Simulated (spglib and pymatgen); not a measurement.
## HoAlNi: one structure

```cif
data_Al3Ho3Ni3
_chemical_formula_sum 'Ho3 Al3 Ni3'
_space_group_name_H-M_alt 'P-62m'
_space_group_IT_number 189
_space_group_name_Hall 'P -6 -2'
_cell_length_a 6.88301
_cell_length_b 6.88301
_cell_length_c 3.86289
_cell_angle_alpha 90.000
_cell_angle_beta 90.000
_cell_angle_gamma 120.000
loop_
_atom_site_label
_atom_site_type_symbol
_atom_site_symmetry_multiplicity
_atom_site_Wyckoff_symbol
_atom_site_fract_x
_atom_site_fract_y
_atom_site_fract_z
_atom_site_occupancy
Ho1 Ho 3 g 0.41744 0.41744 0.50000 1
Al1 Al 3 f 0.00000 0.23377 0.00000 1
Ni1 Ni 2 c 0.33333 0.66667 0.00000 1
Ni2 Ni 1 b 0.00000 0.00000 0.50000 1
```

Question: Which lines does a powder of this crystal give with neutron radiation (λ = 1.5401 Å)?

Answer: Simulated powder pattern, neutron, λ = 1.5401 Å (kinematic, ideal powder, no thermal factors, coherent scattering alone; the 30 strongest lines at most, above 1 %, up to 2θ = 90°):

```json
[
 {"2θ (°)": "25.86", "I/Imax (%)": "27", "hkl": "(1 1 -2 0)"},
 {"2θ (°)": "27.48", "I/Imax (%)": "13", "hkl": "(1 0 -1 1)"},
 {"2θ (°)": "29.95", "I/Imax (%)": "8.0", "hkl": "(2 0 -2 0)"},
 {"2θ (°)": "34.88", "I/Imax (%)": "55", "hkl": "(1 1 -2 1)"},
 {"2θ (°)": "38.09", "I/Imax (%)": "100", "hkl": "(2 0 -2 1)"},
 {"2θ (°)": "39.97", "I/Imax (%)": "22", "hkl": "(2 1 -3 0)"},
 {"2θ (°)": "45.60", "I/Imax (%)": "36", "hkl": "(3 0 -3 0)"},
 {"2θ (°)": "46.62", "I/Imax (%)": "42", "hkl": "(2 1 -3 1)"},
 {"2θ (°)": "46.99", "I/Imax (%)": "31", "hkl": "(0002)"},
 {"2θ (°)": "53.17", "I/Imax (%)": "19", "hkl": "(2 2 -4 0)"},
 {"2θ (°)": "54.41", "I/Imax (%)": "14", "hkl": "(1 1 -2 2)"},
 {"2θ (°)": "55.52", "I/Imax (%)": "12", "hkl": "(3 1 -4 0)"},
 {"2θ (°)": "56.73", "I/Imax (%)": "5.2", "hkl": "(2 0 -2 2)"},
 {"2θ (°)": "60.88", "I/Imax (%)": "27", "hkl": "(3 1 -4 1)"},
 {"2θ (°)": "63.36", "I/Imax (%)": "21", "hkl": "(2 1 -3 2)"},
 {"2θ (°)": "67.26", "I/Imax (%)": "3.0", "hkl": "(4 0 -4 1)"},
 {"2θ (°)": "67.56", "I/Imax (%)": "39", "hkl": "(3 0 -3 2)"},
 {"2θ (°)": "72.60", "I/Imax (%)": "24", "hkl": "(4 1 -5 0)"},
 {"2θ (°)": "73.36", "I/Imax (%)": "54", "hkl": "(3 2 -5 1)"},
 {"2θ (°)": "73.65", "I/Imax (%)": "24", "hkl": "(2 2 -4 2)"},
 {"2θ (°)": "75.63", "I/Imax (%)": "16", "hkl": "(3 1 -4 2)"},
 {"2θ (°)": "77.31", "I/Imax (%)": "18", "hkl": "(4 1 -5 1)"},
 {"2θ (°)": "79.36", "I/Imax (%)": "15", "hkl": "(1 1 -2 3)"},
 {"2θ (°)": "80.47", "I/Imax (%)": "8.0", "hkl": "(5 0 -5 0)"},
 {"2θ (°)": "81.30", "I/Imax (%)": "31", "hkl": "(2 0 -2 3)"},
 {"2θ (°)": "84.33", "I/Imax (%)": "8.7", "hkl": "(3 3 -6 0)"},
 {"2θ (°)": "85.06", "I/Imax (%)": "23", "hkl": "(5 0 -5 1)"},
 {"2θ (°)": "86.25", "I/Imax (%)": "4.4", "hkl": "(4 2 -6 0)"},
 {"2θ (°)": "87.07", "I/Imax (%)": "18", "hkl": "(2 1 -3 3)"},
 {"2θ (°)": "88.89", "I/Imax (%)": "4.4", "hkl": "(3 3 -6 1)"}
]
```

Structure: Materials Project mp-2909, relaxed with DFT. By spglib and pymatgen, symprec 0.01 Å.
